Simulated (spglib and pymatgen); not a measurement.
Space group Pnnm (No. 58); a = 14.283 Å, b = 17.788 Å, c = 4.035 Å, α = β = γ = 90.00°

| atom | site | symmetry | x | y | z |
|---|---|---|---|---|---|
| K | 4g | ..m | 0.4750 | 0.2534 | 0.0000 |
| K | 2c | ..2/m | 0.0000 | 0.5000 | 0.0000 |
| Cu | 4g | ..m | 0.2175 | 0.2471 | 0.0000 |
| Bi | 4g | ..m | 0.2201 | 0.0970 | 0.5000 |
| Bi | 4g | ..m | 0.7310 | 0.1039 | 0.0000 |
| Bi | 2a | ..2/m | 0.0000 | 0.0000 | 0.0000 |
| S | 4g | ..m | 0.2003 | 0.7339 | 0.0000 |
| S | 4g | ..m | 0.3766 | 0.4464 | 0.0000 |
| S | 4g | ..m | 0.3381 | 0.0364 | 0.0000 |
| S | 4g | ..m | 0.0943 | 0.1402 | 0.0000 |
| S | 4g | ..m | 0.1175 | 0.3508 | 0.0000 |

Primitive lattice vectors (Å):
```
14.2829   0.0000   0.0000
 0.0000  17.7883   0.0000
 0.0000   0.0000   4.0348
```

Task: Compute the reciprocal basis b1, b2, b3 (a_i·b_j = 2π δ_ij).

Result: rows in 1/Å:
```
0.4399  0.0000  0.0000
0.0000  0.3532  0.0000
0.0000  0.0000  1.5572
```

Zone volume 0.2420 Å⁻³.

Task: Reduce the Γ-centred 2×2×6 Monkhorst–Pack mesh by symmetry and time reversal: how many points are left?

Result: 16 of 24.

Structure: Materials Project mp-556522, relaxed with DFT. By spglib and pymatgen, symprec 0.01 Å.
